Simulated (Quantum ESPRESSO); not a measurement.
# Input and output of a self-consistent single point for TiO2 (I4_1/amd, 6 atoms in the cell) (Quantum ESPRESSO)

Computed with PBE, SSSP 1.1.2 efficiency (PBE) pseudopotentials (plane waves; Quantum ESPRESSO).

The input file:

```fortran
&control
  calculation = 'scf',
  prefix = 'TiO2',
  outdir = './tmp',
  pseudo_dir = './',
  verbosity = 'high',
  tprnfor = .true.,
  tstress = .true.,
/
&system
  ibrav = 0,
  celldm(1) = 10.496038044,
  nat = 6,
  ntyp = 2,
  ecutwfc = 55,
  ecutrho = 440,
  occupations = 'smearing',
  smearing = 'fermi-dirac',
  degauss = 0.0036749,
/
&electrons
  conv_thr = 1.0e-11,
  mixing_beta = 0.3,
/
ATOMIC_SPECIES
Ti    47.8670  ti_pbe_v1.4.uspp.F.UPF
O     15.9990  O.pbe-n-kjpaw_psl.0.1.UPF
ATOMIC_POSITIONS crystal
Ti    0.000000000    0.000000000    0.000000000
Ti    0.750000000    0.250000000    0.500000000
O     0.957150000    0.457150000    0.500000000
O     0.207150000    0.207150000    0.000000000
O     0.792850000    0.792850000    0.000000000
O     0.542850000    0.042850000    0.500000000
K_POINTS automatic
8 8 8  0 0 0
CELL_PARAMETERS alat
  -0.343776593     0.343776593     0.873862294
   0.343776593    -0.343776593     0.873862294
   0.343776593     0.343776593    -0.873862294
```

Output (repeated stretches shortened):

```
     file O.pbe-n-kjpaw_psl.0.1.UPF: wavefunction(s)  2P renormalized
     Message from routine setup:
     using ibrav=0 with symmetry is DISCOURAGED, use correct ibrav instead
     G-vector sticks info
     --------------------
     sticks:   dense  smooth     PW     G-vecs:    dense   smooth      PW
     Sum        3275    1631    563                74361    26283    5261

     bravais-lattice index     =            0
     lattice parameter (alat)  =      10.4960  a.u.
     unit-cell volume          =     477.6742 (a.u.)^3
     number of atoms/cell      =            6
     number of atomic types    =            2
     number of electrons       =        48.00
     number of Kohn-Sham states=           29
     kinetic-energy cutoff     =      55.0000  Ry
     charge density cutoff     =     440.0000  Ry
     scf convergence threshold =      1.0E-11
     mixing beta               =       0.3000
     number of iterations used =            8  plain     mixing
     Exchange-correlation= SLA  PW   PBX  PBC
                           (   1   4   3   4   0   0   0)

     crystal axes: (cart. coord. in units of alat)
               a(1) = (  -0.343777   0.343777   0.873862 )
               a(2) = (   0.343777  -0.343777   0.873862 )
               a(3) = (   0.343777   0.343777  -0.873862 )

     reciprocal axes: (cart. coord. in units 2 pi/alat)
               b(1) = (  0.000000  1.454433  0.572173 )
               b(2) = (  1.454433  0.000000  0.572173 )
               b(3) = (  1.454433  1.454433  0.000000 )

     ./ti_pbe_v1.4.uspp.F.UPF
     Pseudo is Ultrasoft + core correction, Zval = 12.0
     Using radial grid of  851 points,  6 beta functions with:
     Q(r) pseudized with  6 coefficients,  rinner =    1.000   1.000   1.000
                                                       1.000   1.000

     ./O.pbe-n-kjpaw_psl.0.1.UPF
     Pseudo is Projector augmented-wave + core cor, Zval =  6.0
   [... lines left out ...]

   Crystallographic axes

     site n.     atom                  positions (cryst. coord.)
         1        Ti     tau(   1) = (  0.0000000  0.0000000  0.0000000  )
         2        Ti     tau(   2) = (  0.7500000  0.2500000  0.5000000  )
         3        O      tau(   3) = (  0.9571500  0.4571500  0.5000000  )
         4        O      tau(   4) = (  0.2071500  0.2071500  0.0000000  )
         5        O      tau(   5) = (  0.7928500  0.7928500  0.0000000  )
         6        O      tau(   6) = (  0.5428500  0.0428500  0.5000000  )

     number of k points=    59  Fermi-Dirac smearing, width (Ry)=  0.0037
                       cart. coord. in units 2pi/alat
        k(    1) = (   0.0000000   0.0000000   0.0000000), wk =   0.0039062
        k(    2) = (   0.1818041   0.1818041   0.0000000), wk =   0.0156250
        k(    3) = (   0.3636082   0.3636082   0.0000000), wk =   0.0156250
   [... 56 lines left out ...]

     Dense  grid:    74361 G-vectors     FFT dimensions: (  72,  72,  72)

     Smooth grid:    26283 G-vectors     FFT dimensions: (  60,  60,  50)

     Initial potential from superposition of free atoms

     starting charge      45.9999, renormalised to      48.0000

     negative rho (up, down):  2.852E-03 0.000E+00
     Self-consistent Calculation

     iteration #  1     ecut=    55.00 Ry     beta= 0.30
     Davidson diagonalization with overlap

---- Real-time Memory Report at c_bands before calling an iterative solver
           287 MiB given to the printing process from OS
           147 MiB allocation reported by mallinfo(arena+hblkhd)
------------------
     ethr =  1.00E-02,  avg # of iterations =  2.0

     negative rho (up, down):  3.676E-03 0.000E+00

     total energy              =    -405.63079205 Ry
     estimated scf accuracy    <       1.31311929 Ry

     iteration #  2     ecut=    55.00 Ry     beta= 0.30
     Davidson diagonalization with overlap

---- Real-time Memory Report at c_bands before calling an iterative solver
           389 MiB given to the printing process from OS
           174 MiB allocation reported by mallinfo(arena+hblkhd)
------------------
     ethr =  2.74E-03,  avg # of iterations =  3.9

     negative rho (up, down):  3.342E-03 0.000E+00

     total energy              =    -405.92450366 Ry
   [... lines left out ...]
     estimated scf accuracy    <       0.02984081 Ry

   [... 16 blocks of this kind left out ...]

     iteration # 20     ecut=    55.00 Ry     beta= 0.30
     Davidson diagonalization with overlap

---- Real-time Memory Report at c_bands before calling an iterative solver
           410 MiB given to the printing process from OS
           180 MiB allocation reported by mallinfo(arena+hblkhd)
------------------
     ethr =  1.00E-13,  avg # of iterations =  4.0

     negative rho (up, down):  2.685E-03 0.000E+00

     total energy              =    -405.94069025 Ry
     estimated scf accuracy    <          4.1E-11 Ry

     iteration # 21     ecut=    55.00 Ry     beta= 0.30
     Davidson diagonalization with overlap

---- Real-time Memory Report at c_bands before calling an iterative solver
           411 MiB given to the printing process from OS
           180 MiB allocation reported by mallinfo(arena+hblkhd)
------------------
     ethr =  1.00E-13,  avg # of iterations =  2.0

     negative rho (up, down):  2.685E-03 0.000E+00
     End of self-consistent calculation

          k = 0.0000 0.0000 0.0000 (  3269 PWs)   bands (ev):

   -49.6337 -49.5846 -26.0593 -25.8516 -25.8516 -25.7916 -25.7916 -25.7219
   -10.6701  -9.6715  -9.5980  -9.2276   3.0285   3.1060   3.1060   3.5011
     4.8723   4.8723   4.8898   6.0444   6.0444   6.0667   6.4264   6.4264
     8.9202   9.5833  10.7110  10.7111  10.7325

     occupation numbers
     1.0000   1.0000   1.0000   1.0000   1.0000   1.0000   1.0000   1.0000
     1.0000   1.0000   1.0000   1.0000   1.0000   1.0000   1.0000   1.0000
     1.0000   1.0000   1.0000   1.0000   1.0000   1.0000   1.0000   1.0000
     0.0000   0.0000   0.0000   0.0000   0.0000

          k = 0.1818 0.1818 0.0000 (  3314 PWs)   bands (ev):

   -49.6313 -49.5859 -26.0576 -25.8754 -25.8598 -25.8052 -25.7920 -25.7180
   -10.5313  -9.5907  -9.5411  -9.1937   2.8174   2.9451   3.0062   3.5291
     4.5905   4.9617   5.0324   5.7291   5.7559   5.7704   6.1397   6.5775
     9.5008   9.6622  10.1636  10.4660  10.4934

     occupation numbers
     1.0000   1.0000   1.0000   1.0000   1.0000   1.0000   1.0000   1.0000
     1.0000   1.0000   1.0000   1.0000   1.0000   1.0000   1.0000   1.0000
     1.0000   1.0000   1.0000   1.0000   1.0000   1.0000   1.0000   1.0000
     0.0000   0.0000   0.0000   0.0000   0.0000

   [... 57 blocks of this kind left out ...]

     the Fermi energy is     7.9115 ev

!    total energy              =    -405.94069025 Ry
     estimated scf accuracy    <          2.7E-12 Ry
     smearing contrib. (-TS)   =      -0.00000000 Ry
     internal energy E=F+TS    =    -405.94069025 Ry

     The total energy is F=E-TS. E is the sum of the following terms:
     one-electron contribution =    -163.71377728 Ry
     hartree contribution      =     102.57236745 Ry
     xc contribution           =     -65.73078917 Ry
     ewald contribution        =    -241.00847979 Ry
     one-center paw contrib.   =     -38.06001146 Ry
      -> PAW hartree energy AE =     108.13427353 Ry
      -> PAW hartree energy PS =    -107.62222271 Ry
      -> PAW xc energy AE      =     -67.26040776 Ry
      -> PAW xc energy PS      =      28.68834548 Ry
      -> total E_H with PAW    =     103.08441827 Ry
      -> total E_XC with PAW   =    -104.30285145 Ry

     convergence has been achieved in  21 iterations

     negative rho (up, down):  2.685E-03 0.000E+00

     Forces acting on atoms (cartesian axes, Ry/au):

     atom    1 type  1   force =     0.00000000    0.00000000    0.00000000
     atom    2 type  1   force =     0.00000000    0.00000000    0.00000000
     atom    3 type  2   force =     0.00000000    0.00000000   -0.00398923
     atom    4 type  2   force =     0.00000000   -0.00000000   -0.00398923
     atom    5 type  2   force =     0.00000000   -0.00000000    0.00398923
     atom    6 type  2   force =     0.00000000    0.00000000    0.00398923

     Total force =     0.007978     Total SCF correction =     0.000001

     negative rho (up, down):  2.685E-03 0.000E+00
          total   stress  (Ry/bohr**3)                   (kbar)     P=      -27.78
  -0.00018648   0.00000000   0.00000000          -27.43        0.00        0.00
   0.00000000  -0.00018648   0.00000000            0.00      -27.43        0.00
   0.00000000   0.00000000  -0.00019352            0.00        0.00      -28.47

   JOB DONE.
```

The run converged in 21 iterations.

The starting cell comes from a database of computed structures (which also holds hypothetical and non-ambient phases and stackings), without a prior relaxation at this level. Its lattice was rescaled by a random factor within 2.5 % of one.

Cost on one core of a shared machine: roughly 8 min.
